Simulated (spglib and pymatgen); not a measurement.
Eu4Br6O: hexagonal, a = 9.8194 Å, b = 9.8194 Å, c = 7.5055 Å, α = 90.00°, β = 90.00°, γ = 120.00°.

Problem. Compute d for (-1 2 0) and (-1 2 -1) and their interplanar angle.

Solution. d(-1 2 0) = 4.910 Å, d(-1 2 -1) = 4.109 Å, angle between normals 33.2°; both lie in the zone [-2 -1 0].

Problem. Give the spacings of the planes (2 0 -1) and (3 0 -2) and the angle between them.

Solution. d(2 0 -1) = 3.700 Å, d(3 0 -2) = 2.262 Å, angle between normals 7.5°; both lie in the zone [010].

Problem. Compute d for (2 2 -1) and (-1 -1 3) and their interplanar angle.

Solution. d(2 2 -1) = 2.333 Å, d(-1 -1 3) = 2.229 Å, angle between normals 135.1°; both lie in the zone [1 -1 0].

The structure is the DFT-relaxed one (GGA, GGA+U or r2SCAN) of Materials Project entry mp-559031. (spglib and pymatgen; tolerance 0.01 Å.)
